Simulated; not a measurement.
System: Cs3SrPb2Br9 (perovskite [001] superlattice) (P4/mmm).

The structure was built from a prototype and need not be the compound's stable phase.

```xyz
15
Lattice="5.8867 0.0000 0.0000 0.0000 5.8867 0.0000 0.0000 0.0000 17.6448" Properties=species:S:1:pos:R:3 pbc="T T T"
Cs    0.0000    0.0000    1.4853
Br    2.9434    2.9434    1.4698
Pb    2.9434    2.9434    4.4098
Br    2.9434    0.0000    4.4073
Br    0.0000    2.9434    4.4073
Cs    0.0000    0.0000    7.3420
Br    2.9434    2.9434    7.3420
Pb    2.9434    2.9434   10.2742
Br    2.9434    0.0000   10.2767
Br    0.0000    2.9434   10.2767
Cs    0.0000    0.0000   13.1986
Br    2.9434    2.9434   13.2142
Sr    2.9434    2.9434   16.1644
Br    2.9434    0.0000   16.1644
Br    0.0000    2.9434   16.1644
```

The structure was relaxed with PBEsol. The runs that relaxed it are not among those shown. Spin-orbit coupling is left out unless a run names it.

Gaps computed with an electronic-structure code without a self-energy: PBEsol 1.82 eV and HSE06 2.54 eV.

Q: What gap should G0W0 on PBEsol give (2×2×2 mesh, 1068 empty bands, screening to 84 eV, PAW set soft_1 files)?

About 2.90 eV: on its mesh the run moves the gap from 1.77 eV by +1.13 eV. Among the scalar-relativistic levels given, HSE06 is nearest (−0.36 eV). Bands and cutoff are finite, so the gap is not at the basis limit. The miss can reach some tenths of an eV and take either sign; the mesh is an error of its own. The 2×2×2 mesh is coarse for this cell (its supercell is 12 Å along the shortest edge). The RPA ε∞ on it, from the PBEsol start, is 3.59 and 7.81; such meshes misread the long-range screening, most where the gap is narrow. Where an edge is built on 6p states of lead, bismuth or thallium, scalar-relativistic gaps usually stand too wide, by a few tenths to over one eV. The many-body steps are scalar-relativistic: spin-orbit coupling is not in them.

Wall times in the study that this comes from, which may hold more runs than are used here (Cs3SrPb2Br9, 15 atoms, cutoff 420 eV), all on 8 threads of Arm Neoverse N1, shared host:

| run | level | k-mesh | empty bands | screening cutoff | frequencies | wall time |
| --- | --- | --- | --- | --- | --- | --- |
| SCF and bands | PBEsol | 4×4×2 | – | – | – | 40 s |
| G0W0 | PBEsol | 2×2×2 | 1068 | 84 eV | contour deformation | 16 min |
| SCF and bands | HSE06 | 4×4×2 | – | – | – | 9.3 min |

[Paths, hosts, dates, memory and timing lines, banners, echoed tables and standing remarks are left out of the program output.]

[Logs are printed without paths, hosts, clocks, repeated set-up lines and the standing remarks that a program may print on its own settings, such as how far it seeks lower states.]

[Runs of the session that timed out or met a known fault of the program may be left out.]

[Cells called generated may have been cut or substituted from an entry of the Crystallography Open Database or the Materials Project.]

[Hosts, paths, dates, database ids (printed as entryN), source tags and the programs' standing remarks are cut or masked in the printed files.]
